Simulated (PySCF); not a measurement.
Zr(OH)3(NH2) (H₅NO₃Zr), SMILES [OH][Zr]([OH])([OH])[NH2], multiplicity 1.

The structure is a stationary point at B3LYP-D3(BJ)/def2-SVP. The spin state was assumed, not searched. The structure was generated by enumeration; whether it is a known compound was not checked. The def2 effective core potentials stand for the cores of Zr; spin–orbit coupling is left out. The values are those of a single conformer.

Method: B3LYP-D3(BJ)/def2-SVP in PySCF 2.14.0.

Frequencies are harmonic and unscaled.

Computed harmonic wavenumbers and intensities:
```json
[
 {"mode": "1", "ν (cm⁻¹)": "127", "IR (km/mol)": "0.0", "Raman (Å⁴/amu)": "1.4", "depolarisation": "0.75", "moving atoms (share of kinetic energy)": "O 43 %, H 42 %, N 14 %"},
 {"mode": "2", "ν (cm⁻¹)": "159", "IR (km/mol)": "0.5", "Raman (Å⁴/amu)": "3.5", "depolarisation": "0.75", "moving atoms (share of kinetic energy)": "O 68 %, H 15 %, N 12 %"},
 {"mode": "3", "ν (cm⁻¹)": "165", "IR (km/mol)": "30.2", "Raman (Å⁴/amu)": "2.3", "depolarisation": "0.74", "moving atoms (share of kinetic energy)": "O 44 %, H 39 %, Zr 14 %"},
 {"mode": "4", "ν (cm⁻¹)": "166", "IR (km/mol)": "5.9", "Raman (Å⁴/amu)": "2.4", "depolarisation": "0.75", "moving atoms (share of kinetic energy)": "O 36 %, H 36 %, Zr 16 %, N 12 %"},
 {"mode": "5", "ν (cm⁻¹)": "167", "IR (km/mol)": "16.1", "Raman (Å⁴/amu)": "2.9", "depolarisation": "0.74", "moving atoms (share of kinetic energy)": "H 34 %, N 27 %, O 24 %, Zr 15 %"},
 {"mode": "6", "ν (cm⁻¹)": "181", "IR (km/mol)": "0.5", "Raman (Å⁴/amu)": "1.0", "depolarisation": "0.75", "moving atoms (share of kinetic energy)": "H 90 %, O 10 %"},
 {"mode": "7", "ν (cm⁻¹)": "232", "IR (km/mol)": "6.9", "Raman (Å⁴/amu)": "4.2", "depolarisation": "0.75", "moving atoms (share of kinetic energy)": "H 76 %, O 19 %"},
 {"mode": "8", "ν (cm⁻¹)": "250", "IR (km/mol)": "59.2", "Raman (Å⁴/amu)": "0.2", "depolarisation": "0.72", "moving atoms (share of kinetic energy)": "H 73 %, O 25 %"},
 {"mode": "9", "ν (cm⁻¹)": "281", "IR (km/mol)": "353.8", "Raman (Å⁴/amu)": "3.8", "depolarisation": "0.75", "moving atoms (share of kinetic energy)": "H 67 %, O 29 %"},
 {"mode": "10", "ν (cm⁻¹)": "283", "IR (km/mol)": "269.9", "Raman (Å⁴/amu)": "2.5", "depolarisation": "0.75", "moving atoms (share of kinetic energy)": "H 79 %, O 20 %"},
 {"mode": "11", "ν (cm⁻¹)": "311", "IR (km/mol)": "6.1", "Raman (Å⁴/amu)": "2.6", "depolarisation": "0.75", "moving atoms (share of kinetic energy)": "H 78 %, O 21 %"},
 {"mode": "12", "ν (cm⁻¹)": "344", "IR (km/mol)": "200.6", "Raman (Å⁴/amu)": "4.4", "depolarisation": "0.75", "moving atoms (share of kinetic energy)": "H 76 %, O 22 %"},
 {"mode": "13", "ν (cm⁻¹)": "447", "IR (km/mol)": "223.2", "Raman (Å⁴/amu)": "1.6", "depolarisation": "0.72", "moving atoms (share of kinetic energy)": "H 75 %, N 22 %"},
 {"mode": "14", "ν (cm⁻¹)": "472", "IR (km/mol)": "28.6", "Raman (Å⁴/amu)": "0.5", "depolarisation": "0.75", "moving atoms (share of kinetic energy)": "H 75 %, N 21 %"},
 {"mode": "15", "ν (cm⁻¹)": "633", "IR (km/mol)": "149.1", "Raman (Å⁴/amu)": "12.1", "depolarisation": "0.06", "moving atoms (share of kinetic energy)": "N 70 %, Zr 17 %, H 12 %"},
 {"mode": "16", "ν (cm⁻¹)": "698", "IR (km/mol)": "153.0", "Raman (Å⁴/amu)": "6.4", "depolarisation": "0.01", "moving atoms (share of kinetic energy)": "O 77 %, Zr 16 %"},
 {"mode": "17", "ν (cm⁻¹)": "705", "IR (km/mol)": "114.4", "Raman (Å⁴/amu)": "8.8", "depolarisation": "0.01", "moving atoms (share of kinetic energy)": "O 82 %, Zr 11 %"},
 {"mode": "18", "ν (cm⁻¹)": "715", "IR (km/mol)": "227.1", "Raman (Å⁴/amu)": "0.2", "depolarisation": "0.75", "moving atoms (share of kinetic energy)": "O 69 %, Zr 24 %"},
 {"mode": "19", "ν (cm⁻¹)": "1503", "IR (km/mol)": "23.0", "Raman (Å⁴/amu)": "9.3", "depolarisation": "0.55", "moving atoms (share of kinetic energy)": "H 90 %, N 10 %"},
 {"mode": "20", "ν (cm⁻¹)": "3523", "IR (km/mol)": "31.7", "Raman (Å⁴/amu)": "166.4", "depolarisation": "0.13", "moving atoms (share of kinetic energy)": "H 96 %"},
 {"mode": "21", "ν (cm⁻¹)": "3607", "IR (km/mol)": "10.9", "Raman (Å⁴/amu)": "87.6", "depolarisation": "0.75", "moving atoms (share of kinetic energy)": "H 92 %, N 8 %"},
 {"mode": "22", "ν (cm⁻¹)": "3969", "IR (km/mol)": "260.4", "Raman (Å⁴/amu)": "135.4", "depolarisation": "0.62", "moving atoms (share of kinetic energy)": "H 94 %"},
 {"mode": "23", "ν (cm⁻¹)": "3972", "IR (km/mol)": "279.6", "Raman (Å⁴/amu)": "136.1", "depolarisation": "0.75", "moving atoms (share of kinetic energy)": "H 94 %"},
 {"mode": "24", "ν (cm⁻¹)": "3975", "IR (km/mol)": "102.8", "Raman (Å⁴/amu)": "271.4", "depolarisation": "0.06", "moving atoms (share of kinetic energy)": "H 94 %"}
]
```
